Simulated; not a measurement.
Several starts with the same atoms were relaxed. [C2H6ClGe]+. Multiplicity 1 throughout.

Start A:

```xyz
10

C     -1.7490    -0.5248     0.0337
Ge    -0.0745     0.5571    -0.0658
C      1.8247    -0.0539     0.0055
Cl    -0.3429     2.5916    -0.2330
H     -2.1313    -0.4682     1.0555
H     -1.5517    -1.5637    -0.2272
H     -2.4857    -0.0919    -0.6463
H      2.3789     0.4387    -0.7957
H      2.2418     0.2521     0.9673
H      1.8898    -1.1369    -0.0940
```
Charge +1, spin multiplicity 1.

Level of theory: PBE0/def2-TZVP, restricted as run.

|  | start | first stationary point | final structure | point group; torsions C1-Ge2-C3-H8, H5-C1-Ge2-C3 (°) | ΔE (kcal/mol) |
|---|---|---|---|---|---|
| A | reference geometry (rough xTB geometry) | very flat minimum | same bonds | C2; 117, 117 | 0.0 |
| B | torsions set: C1-Ge2-C3-H8 = -60 deg, H5-C1-Ge2-C3 = -60 deg | saddle of order 1 or more (C2v; mode on H; against the end: another conformation, C–Ge–C–H torsions 56/58/59/61/178/180° against 22/26/93/97/145/149°) | same bonds | C2; -97, -93 | 0.0 |
| C | torsions set: C1-Ge2-C3-H8 = -60 deg, H5-C1-Ge2-C3 = 90 deg | very flat minimum | same bonds | C1; -28, 113 | 0.0 |
| D | flat 2D drawing taken as the geometry | minimum | same bonds | C2; -107, -109 | 0.0 |

A symmetric start tends to keep its symmetry and may stop on a saddle point; such points were followed down their imaginary modes. ΔE is the electronic energy of the final structure above the lowest one found. Bonds are judged by distance (1.2 times the sum of covalent radii, 1.32 for bridging hydrogen, 1.5 where pieces are held stiffly; atoms across a flat four-ring of two O, N, S or halogen bridges, and doubly bridged s-block atoms, are not joined). These are local relaxations, not a global search.
D: The run left the plane of its flat start without a push: numerical noise or an electronic solution of lower symmetry broke it.
